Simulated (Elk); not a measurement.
## Effort and miss along a sweep of ngridk: Cd (Im-3m, 1 atom in the cell)

```
CELL_PARAMETERS angstrom
     -1.75473     1.75473     1.75473
      1.75473    -1.75473     1.75473
      1.75473     1.75473    -1.75473
ATOMIC_POSITIONS crystal
  Cd 0.00000 0.00000 0.00000
```

Method: PBE, all-electron FP-LAPW, Elk's shipped species files, LAPW+lo basis run with Elk.

Base settings: xctype = 20; rgkmax = 7.5; stype = 1; swidth = 0.00367493 Ha; ngridk = 9 9 9; gmaxvr = 14 1/bohr; nxoapwlo = 1.

Misses are taken against the tightest run, 32 32 32, which need not be fully converged itself. The energy is the total energy (no entropy term) per atom.

Core times come from one kind of shared machine and are given to one figure; runs under 30 s give none.

The starting cell was generated: these elements placed on a structure prototype, without a prior relaxation; it need not be a known phase or ordering of this composition. Values depend on the basis (sphere radii, cutoffs, local orbitals), which need not be converged.

| ngridk | energy less reference (meV/atom) | core time / reference (rough) |
|---|---|---|
| 1 1 1 | -11156.47 | – |
| 2 2 2 | 1502.87 | – |
| 3 3 3 | 626.71 | – |
| 4 4 4 | 58.47 | – |
| 5 5 5 | 70.57 | – |
| 6 6 6 | 10.12 | – |
| 7 7 7 | -26.09 | – |
| 9 9 9 | 10.15 | – |
| 11 11 11 | 6.65 | – |
| 13 13 13 | -4.30 | – |
| 15 15 15 | 2.49 | – |
| 17 17 17 | -0.44 | – |
| 21 21 21 | 0.96 | 0.3 |
| 26 26 26 | -0.88 | 0.6 |
| 32 32 32 | 0.00 | 1 |

Coarsest setting among those run that, with all tighter ones, holds the energy within 20 meV/atom of the reference: 9 9 9, off by 10 meV/atom; it ran in under 30 s, against roughly 100 s for the reference. The coarser 6 6 6 also lies inside, but a setting between leaves the range again, so that is luck.

Coarsest setting among those run that, with all tighter ones, holds the energy within 2 meV/atom of the reference: 17 17 17, off by 0.44 meV/atom; it ran in under 30 s, against roughly 100 s for the reference.
